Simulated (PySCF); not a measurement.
Gas-phase reaction: 2 ZrOCl2 + 2 H + Cl2 → 2 ZrCl3OH

Energies from PySCF, thermal terms from the rigid-rotor harmonic-oscillator model, ideal gas at 1 bar. † marks an energy on the PBE0/def2-TZVP geometry and frequencies; other levels use their own. MP2 freezes the core. Open shells (unrestricted): H (multiplicity 2); the rest are closed-shell singlets. Zr: scalar-relativistic def2 core potential, no spin-orbit coupling. ZrOCl2, ZrCl3OH: computed as isolated molecules; such fragments, hydroxides, amides, oligomers or adducts are transient or little studied in the gas. MP2 isn't extrapolated to the basis-set limit.

| level | ΔH°(298 K), kJ |
|---|---|
| M06-2X/def2-TZVP† | [?] |
| MP2/def2-SVP† | -1175 |
| PBE/def2-SVP | [?] |
| PBE0/def2-SVP† | -1247 |
| r2SCAN/def2-TZVP† | -1220 |
| LDA/def2-TZVP† | [?] |

Q: What belongs in the gaps?

A: 
- M06-2X/def2-TZVP†, ΔH°(298 K), kJ: -1235
- PBE/def2-SVP, ΔH°(298 K), kJ: -1196
- LDA/def2-TZVP†, ΔH°(298 K), kJ: -1279
